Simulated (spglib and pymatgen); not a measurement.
**RbHfCdF$_{7}$: a form to analyse**

```yaml
crystal:
  lattice:
    - [3.44276, -5.65254, 0.00000]
    - [3.44276, 5.65254, 0.00000]
    - [0.00000, 0.00000, 8.61647]
  atoms:
    - { symbol: Rb, position: [0.00000, 0.00000, 0.50000] }
    - { symbol: Rb, position: [0.00000, 0.00000, 0.00000] }
    - { symbol: Hf, position: [0.69248, 0.30752, 0.75000] }
    - { symbol: Hf, position: [0.30752, 0.69248, 0.25000] }
    - { symbol: Cd, position: [0.30917, 0.69083, 0.75000] }
    - { symbol: Cd, position: [0.69083, 0.30917, 0.25000] }
    - { symbol: F, position: [0.93477, 0.65033, 0.75000] }
    - { symbol: F, position: [0.06523, 0.34967, 0.25000] }
    - { symbol: F, position: [0.65033, 0.93477, 0.25000] }
    - { symbol: F, position: [0.34967, 0.06523, 0.75000] }
    - { symbol: F, position: [0.51223, 0.48777, 0.75000] }
    - { symbol: F, position: [0.48777, 0.51223, 0.25000] }
    - { symbol: F, position: [0.70304, 0.29696, 0.51670] }
    - { symbol: F, position: [0.29696, 0.70304, 0.48330] }
    - { symbol: F, position: [0.29696, 0.70304, 0.01670] }
    - { symbol: F, position: [0.70304, 0.29696, 0.98330] }
    - { symbol: F, position: [0.02188, 0.32956, 0.75000] }
    - { symbol: F, position: [0.97812, 0.67044, 0.25000] }
    - { symbol: F, position: [0.32956, 0.02188, 0.25000] }
    - { symbol: F, position: [0.67044, 0.97812, 0.75000] }
```

Task: Compute the reciprocal basis b1, b2, b3 (a_i·b_j = 2π δ_ij).

Result: rows in 1/Å:
```
 0.9125  -0.5558   0.0000
 0.9125   0.5558   0.0000
 0.0000   0.0000   0.7292
```

Zone volume 0.7397 Å⁻³.

Task: Reduce the Γ-centred 4×4×4 Monkhorst–Pack mesh by symmetry and time reversal: how many points are left?

Result: 21 of 64.

Coordinates from mp-1209212 of the Materials Project (computed, not measured). Analysis: spglib and pymatgen, 0.01 Å.
